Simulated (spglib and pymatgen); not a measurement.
Simulated powder pattern, Cu Kα1, λ = 1.54056 Å (kinematic, ideal powder, no thermal factors, no anomalous dispersion; the 14 strongest lines at most, above 1 %, up to 2θ = 90°):

```json
[
 {"2θ (°)": "17.06", "I/Imax (%)": "9.0"},
 {"2θ (°)": "24.15", "I/Imax (%)": "15"},
 {"2θ (°)": "29.77", "I/Imax (%)": "19"},
 {"2θ (°)": "38.70", "I/Imax (%)": "100"},
 {"2θ (°)": "42.57", "I/Imax (%)": "36"},
 {"2θ (°)": "46.21", "I/Imax (%)": "35"},
 {"2θ (°)": "49.47", "I/Imax (%)": "21"},
 {"2θ (°)": "52.81", "I/Imax (%)": "20"},
 {"2θ (°)": "52.84", "I/Imax (%)": "19"},
 {"2θ (°)": "70.01", "I/Imax (%)": "19"},
 {"2θ (°)": "75.30", "I/Imax (%)": "13"},
 {"2θ (°)": "77.97", "I/Imax (%)": "7.6"},
 {"2θ (°)": "85.40", "I/Imax (%)": "9.1"},
 {"2θ (°)": "85.62", "I/Imax (%)": "18"}
]
```

### Question
Which structure gives this pattern?
A) MnPRh, P-62m (No. 189), a = b = 5.9965 Å, c = 3.6818 Å, α = β = 90.00°, γ = 120.00°
B) Tb2P7Rh12, P-3 (No. 147), a = b = 9.5214 Å, c = 3.8639 Å, α = β = 90.00°, γ = 120.00°
C) Dy2Mn12P7, P-6 (No. 174), a = b = 9.3027 Å, c = 3.6025 Å, α = β = 90.00°, γ = 120.00°
D) Nd2P7Rh12, P-3 (No. 147), a = b = 9.5610 Å, c = 3.8988 Å, α = β = 90.00°, γ = 120.00°

### Answer
A, MnPRh, P-62m (No. 189), a = b = 5.9965 Å, c = 3.6818 Å, α = β = 90.00°, γ = 120.00°

Other candidates: Dy2Mn12P7, DFT-relaxed, Materials Project mp-1190617; Nd2P7Rh12, DFT-relaxed, Materials Project mp-1220487; Tb2P7Rh12, DFT-relaxed, Materials Project mp-1217817.

Coordinates from mp-1079405 of the Materials Project (computed, not measured). Analysis: spglib and pymatgen, 0.01 Å.
